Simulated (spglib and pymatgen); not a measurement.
# Nb₂Bi₂PbO₉ in I4/mmm

Space group I4/mmm (No. 139); a = b = 3.965 Å, c = 25.119 Å, α = β = γ = 90.00°

```json
[
 {"atom": "Nb", "site": "4e", "symmetry": "4mm", "x": "0.0000", "y": "0.0000", "z": "0.4123"},
 {"atom": "Bi", "site": "4e", "symmetry": "4mm", "x": "0.0000", "y": "0.0000", "z": "0.2011"},
 {"atom": "Pb", "site": "2a", "symmetry": "4/mmm", "x": "0.0000", "y": "0.0000", "z": "0.0000"},
 {"atom": "O", "site": "8g", "symmetry": "2mm.", "x": "0.0000", "y": "0.5000", "z": "0.0799"},
 {"atom": "O", "site": "4d", "symmetry": "-4m2", "x": "0.0000", "y": "0.5000", "z": "0.2500"},
 {"atom": "O", "site": "2b", "symmetry": "4/mmm", "x": "0.0000", "y": "0.0000", "z": "0.5000"},
 {"atom": "O", "site": "4e", "symmetry": "4mm", "x": "0.0000", "y": "0.0000", "z": "0.3366"}
]
```

Generate every atomic position in the conventional cell.

28 atoms, in fractional coordinates:

```tsv
atom	x	y	z
Nb	0.0000	0.0000	0.4123
Nb	0.0000	0.0000	0.5877
Nb	0.5000	0.5000	0.0877
Nb	0.5000	0.5000	0.9123
Bi	0.0000	0.0000	0.2011
Bi	0.0000	0.0000	0.7989
Bi	0.5000	0.5000	0.2989
Bi	0.5000	0.5000	0.7011
Pb	0.0000	0.0000	0.0000
Pb	0.5000	0.5000	0.5000
O	0.0000	0.5000	0.0799
O	0.0000	0.5000	0.4201
O	0.0000	0.5000	0.5799
O	0.0000	0.5000	0.9201
O	0.5000	0.0000	0.0799
O	0.5000	0.0000	0.4201
O	0.5000	0.0000	0.5799
O	0.5000	0.0000	0.9201
O	0.0000	0.5000	0.2500
O	0.0000	0.5000	0.7500
O	0.5000	0.0000	0.2500
O	0.5000	0.0000	0.7500
O	0.0000	0.0000	0.5000
O	0.5000	0.5000	0.0000
O	0.0000	0.0000	0.3366
O	0.0000	0.0000	0.6634
O	0.5000	0.5000	0.1634
O	0.5000	0.5000	0.8366
```

The structure is the DFT-relaxed one (GGA, GGA+U or r2SCAN) of Materials Project entry mp-23101. By spglib and pymatgen, symprec 0.01 Å.
